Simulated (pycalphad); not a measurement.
Effect of Sn content in Al-Sn

CALPHAD calculation (pycalphad, COST 507 light-alloy database (1999)), 1 atm. These are 1990s assessments: newer ones move some temperatures and phases. Amounts are mole fractions of atoms.

```
alloy              liquidus (K)  first solid  solidus (K)           phases at 700 K
-----------------  ------------  -----------  -----------  ------------------------
Al-39.35Sn (at.%)           ___       FCC_A1          502                       ___
Al-59.03Sn (at.%)           825       FCC_A1          502  LIQUID 0.69, FCC_A1 0.31
Al-78.7Sn (at.%)            745       FCC_A1          502  LIQUID 0.92, FCC_A1 0.08
```

Complete the blanks.


- Al-39.35Sn (at.%), liquidus (K): 857
- Al-39.35Sn (at.%), phases at 700 K: FCC_A1 0.54, LIQUID 0.46

FCC_A1 is fcc.
